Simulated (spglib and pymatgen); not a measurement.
**SrOsO₃ structure problem**

SrOsO3: orthorhombic, a = 5.5857 Å, b = 7.9701 Å, c = 5.6517 Å, α = 90.00°, β = 90.00°, γ = 90.00°.

Problem. Compute d for (2 3 -2) and (3 1 -1) and their interplanar angle.

Solution. d(2 3 -2) = 1.591 Å, d(3 1 -1) = 1.726 Å, angle between normals 33.9°; both lie in the zone [-1 -4 -7].

Problem. Compute d for (2 3 -2) and (102) and their interplanar angle.

Solution. d(2 3 -2) = 1.591 Å, d(102) = 2.522 Å, angle between normals 104.2°; both lie in the zone [2 -2 -1].

Problem. Give the spacings of the planes (2 -2 1) and (332) and the angle between them.

Solution. d(2 -2 1) = 2.120 Å, d(332) = 1.342 Å, angle between normals 62.8°; both lie in the zone [-7 -1 12].

Coordinates from mp-1105153 of the Materials Project (computed, not measured). Worked out with spglib and pymatgen to 0.01 Å.
